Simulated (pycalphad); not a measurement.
Effect of Mn content in Ti-Mn

Source of the numbers: pycalphad with the COST 507 light-alloy database (1999); pressure 1 atm. The data set is of 1999 and partly superseded. Phase fractions are per mole of atoms.

```
alloy             liquidus (K)  first solid  solidus (K)           phases at 1050 K
----------------  ------------  -----------  -----------  -------------------------
Ti-1.45Mn (at.%)    (withheld)          bcc   (withheld)                 (withheld)
Ti-2.9Mn (at.%)           1904          bcc         1857         bcc 0.57, hcp 0.43
Ti-5.8Mn (at.%)           1866          bcc         1781                   bcc 1.00
Ti-17.4Mn (at.%)          1713          bcc         1568                   bcc 1.00
Ti-23.2Mn (at.%)          1634          bcc         1504  bcc 0.95, ALPHA_TIMN 0.05
```

Task: Fill in the missing entries.

Result: 
- Ti-1.45Mn (at.%), liquidus (K): 1922
- Ti-1.45Mn (at.%), solidus (K): 1898
- Ti-1.45Mn (at.%), phases at 1050 K: hcp 0.76, bcc 0.24

Database names, with the compositions (at.%) that they take in these runs: ALPHA_TIMN: Ti 50 Mn 50.
